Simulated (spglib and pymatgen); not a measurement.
# Al$_{3}$Ni$_{5}$: one structure

```cif
data_Al6Ni10
_chemical_formula_sum 'Al6 Ni10'
_space_group_name_H-M_alt 'Cmmm'
_space_group_IT_number 65
_space_group_name_Hall '-C 2 2'
_cell_length_a 6.55570
_cell_length_b 7.40094
_cell_length_c 3.72527
_cell_angle_alpha 90.000
_cell_angle_beta 90.000
_cell_angle_gamma 90.000
loop_
_atom_site_label
_atom_site_type_symbol
_atom_site_symmetry_multiplicity
_atom_site_Wyckoff_symbol
_atom_site_fract_x
_atom_site_fract_y
_atom_site_fract_z
_atom_site_occupancy
Al1 Al 2 b 0.00000 0.50000 0.00000 1
Al2 Al 4 j 0.50000 0.27874 0.50000 1
Ni1 Ni 2 a 0.00000 0.00000 0.00000 1
Ni2 Ni 4 e 0.25000 0.25000 0.00000 1
Ni3 Ni 4 h 0.22411 0.50000 0.50000 1
```

**Question.** List the strongest reflections for Co Kα radiation (λ = 1.79026 Å).

**Answer.** Simulated powder pattern, Co Kα, λ = 1.79026 Å (kinematic, ideal powder, no thermal factors, no anomalous dispersion; the 30 strongest lines at most, above 1 %, up to 2θ = 90°):

```json
[
 {"2θ (°)": "21.02", "I/Imax (%)": "2.4", "hkl": "(110)"},
 {"2θ (°)": "27.81", "I/Imax (%)": "1.3", "hkl": "(001)"},
 {"2θ (°)": "28.00", "I/Imax (%)": "1.5", "hkl": "(020)"},
 {"2θ (°)": "31.70", "I/Imax (%)": "7.3", "hkl": "(200)"},
 {"2θ (°)": "35.12", "I/Imax (%)": "4.7", "hkl": "(111)"},
 {"2θ (°)": "39.87", "I/Imax (%)": "9.5", "hkl": "(021)"},
 {"2θ (°)": "42.79", "I/Imax (%)": "1.3", "hkl": "(220)"},
 {"2θ (°)": "50.57", "I/Imax (%)": "4.1", "hkl": "(310)"},
 {"2θ (°)": "51.80", "I/Imax (%)": "100", "hkl": "(221)"},
 {"2θ (°)": "54.27", "I/Imax (%)": "4.2", "hkl": "(131)"},
 {"2θ (°)": "57.45", "I/Imax (%)": "19", "hkl": "(002)"},
 {"2θ (°)": "57.87", "I/Imax (%)": "18", "hkl": "(040)"},
 {"2θ (°)": "66.21", "I/Imax (%)": "11", "hkl": "(400)"},
 {"2θ (°)": "67.11", "I/Imax (%)": "1.6", "hkl": "(202)"},
 {"2θ (°)": "67.50", "I/Imax (%)": "2.0", "hkl": "(240)"},
 {"2θ (°)": "80.02", "I/Imax (%)": "2.0", "hkl": "(312)"},
 {"2θ (°)": "80.16", "I/Imax (%)": "1.3", "hkl": "(421)"},
 {"2θ (°)": "85.99", "I/Imax (%)": "11", "hkl": "(042)"}
]
```

Coordinates from mp-16514 of the Materials Project (computed, not measured). (spglib and pymatgen; tolerance 0.01 Å.)
